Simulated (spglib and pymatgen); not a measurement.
## SmMnSi in P4/nmm

Space group P4/nmm, origin choice 1 (No. 129); a = b = 3.972 Å, c = 7.333 Å, α = β = γ = 90.00°

```tsv
atom	site	symmetry	x	y	z
Sm	2c	4mm	0.0000	0.5000	0.3273
Mn	2a	-4m2	0.0000	0.0000	0.0000
Si	2c	4mm	0.5000	0.0000	0.1914
```

Problem. Generate every atomic position in the conventional cell.

Solution. 6 atoms, in fractional coordinates:

| atom | x | y | z |
|---|---|---|---|
| Sm | 0.0000 | 0.5000 | 0.3273 |
| Sm | 0.5000 | 0.0000 | 0.6727 |
| Mn | 0.0000 | 0.0000 | 0.0000 |
| Mn | 0.5000 | 0.5000 | 0.0000 |
| Si | 0.0000 | 0.5000 | 0.8086 |
| Si | 0.5000 | 0.0000 | 0.1914 |

The structure is the DFT-relaxed one (GGA, GGA+U or r2SCAN) of Materials Project entry mp-1019102. (spglib and pymatgen; tolerance 0.01 Å.)
